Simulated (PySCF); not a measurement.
Level of theory: PBE-D3(BJ)/def2-TZVP // r2SCAN-D4/def2-SVP (PySCF). Isolated molecules, 0 K electronic values unless said otherwise. 

Reference species: [W(F)6] (neutral, multiplicity 1).

The coordination number comes out as 6. The HOMO–LUMO gap is 5.39 eV.

Changed species: [W(F)(CH3)5] (5 of 6 F replaced by CH3; the reference has 0 of 6 F replaced by CH3).

### Question
Give the shifts of the coordination number and HOMO–LUMO gap.

### Answer
the coordination number stays essentially unchanged; the HOMO–LUMO gap drops by 2.45 eV, to 2.94 eV.
